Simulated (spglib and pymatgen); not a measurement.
**Sm(GePd)2: one structure**

```yaml
crystal:
  lattice:
    - [-2.14721, 2.14721, 5.04554]
    - [2.14721, -2.14721, 5.04554]
    - [2.14721, 2.14721, -5.04554]
  atoms:
    - { symbol: Sm, position: [0.00000, 0.00000, 0.00000] }
    - { symbol: Ge, position: [0.62146, 0.62146, 0.00000] }
    - { symbol: Ge, position: [0.37854, 0.37854, 0.00000] }
    - { symbol: Pd, position: [0.25000, 0.75000, 0.50000] }
    - { symbol: Pd, position: [0.75000, 0.25000, 0.50000] }
```

**Question.** Write the same structure as an XYZ file.

**Answer.** 
```xyz
5
Lattice="-2.1472 2.1472 5.0455 2.1472 -2.1472 5.0455 2.1472 2.1472 -5.0455" Properties=species:S:1:pos:R:3 pbc="T T T"
Sm     0.0000     0.0000     0.0000
Ge     0.0000     0.0000     6.2712
Ge     0.0000     0.0000     3.8199
Pd     2.1472     0.0000     2.5228
Pd     0.0000     2.1472     2.5228
```

The structure is the DFT-relaxed one (GGA, GGA+U or r2SCAN) of Materials Project entry mp-31491. By spglib and pymatgen, symprec 0.01 Å.
